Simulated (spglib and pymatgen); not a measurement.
## ZnP4 in P4₁2₁2

Space group P4₁2₁2 (No. 92); a = 5.046 Å, b = 5.046 Å, c = 14.634 Å, α = 90.00°, β = 90.00°, γ = 90.00°

```json
[
 {"atom": "Zn", "site": "4a", "symmetry": "..2", "x": "0.1980", "y": "0.1980", "z": "0.0000"},
 {"atom": "P", "site": "8b", "symmetry": "1", "x": "0.6802", "y": "0.0761", "z": "0.2010"},
 {"atom": "P", "site": "8b", "symmetry": "1", "x": "0.4878", "y": "0.4016", "z": "0.1248"}
]
```

Do the factor-group analysis of the Γ-point phonons.

Point group 422, 20 atoms in the primitive cell, 60 modes. Γ = 7A1 + 8A2 + 8B1 + 7B2 + 15E. Acoustic: A2 + E. IR active: 7A2 + 14E. Raman active: 7A1 + 8B1 + 7B2 + 14E. Silent: none. (Labels as in phonopy's character tables, standard setting.)

Which tensor components does the point group allow?


```
Property                                                                                Value
------------------------  -------------------------------------------------------------------
Point group                                                                               422
Centre of inversion                                                                        no
Chiral (Sohncke) group                                                                    yes
Spontaneous polarisation                                                            forbidden
Dielectric tensor                                       2 independent; non-zero ε11, ε22, ε33
Piezoelectric tensor                                         1 independent; non-zero d14, d25
Elastic tensor            6 independent; non-zero C11, C12, C13, C22, C23, C33, C44, C55, C66
```

(Cartesian frame: a along x, b in the xy plane; Voigt indices.)

Coordinates from mp-14587 of the Materials Project (computed, not measured). (spglib and pymatgen; tolerance 0.01 Å.)
